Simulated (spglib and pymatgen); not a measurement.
Space group Cm (No. 8); a = 14.083 Å, b = 3.637 Å, c = 6.109 Å, α = 90.00°, β = 114.39°, γ = 90.00°

| atom | site | symmetry | x | y | z |
|---|---|---|---|---|---|
| Zr | 2a | m | 0.2457 | 0.0000 | 0.2267 |
| Cr | 2a | m | 0.2547 | 0.5000 | 0.7706 |
| Ag | 2a | m | 0.4972 | 0.0000 | 0.4819 |
| S | 2a | m | 0.1299 | 0.5000 | 0.9588 |
| S | 2a | m | 0.3656 | 0.0000 | 0.0150 |
| S | 2a | m | 0.1502 | 0.0000 | 0.5122 |
| S | 2a | m | 0.3566 | 0.5000 | 0.5347 |

Question: Do the factor-group analysis of the Γ-point phonons.

Answer: Point group m, 7 atoms in the primitive cell, 21 modes. Γ = 14A' + 7A''. Acoustic: 2A' + A''. IR active: 12A' + 6A''. Raman active: 12A' + 6A''. Silent: none. (Labels as in phonopy's character tables, standard setting.)

Question: State what symmetry allows for the dielectric, piezoelectric and elastic tensors.

Answer: 
```
Item                                                                                                         Value
------------------------  ----------------------------------------------------------------------------------------
Point group                                                                                                      m
Centre of inversion                                                                                             no
Chiral (Sohncke) group                                                                                          no
Spontaneous polarisation                                                                  allowed, components x, z
Dielectric tensor                                                       4 independent; non-zero ε11, ε22, ε33, ε13
Piezoelectric tensor                     10 independent; non-zero d11, d12, d13, d15, d24, d26, d31, d32, d33, d35
Elastic tensor            13 independent; non-zero C11, C12, C13, C15, C22, C23, C25, C33, C35, C44, C46, C55, C66
```

(Cartesian frame: b along y, a along x; Voigt indices.)

The structure is the DFT-relaxed one (GGA, GGA+U or r2SCAN) of Materials Project entry mp-1246416. Analysis: spglib and pymatgen, 0.01 Å.
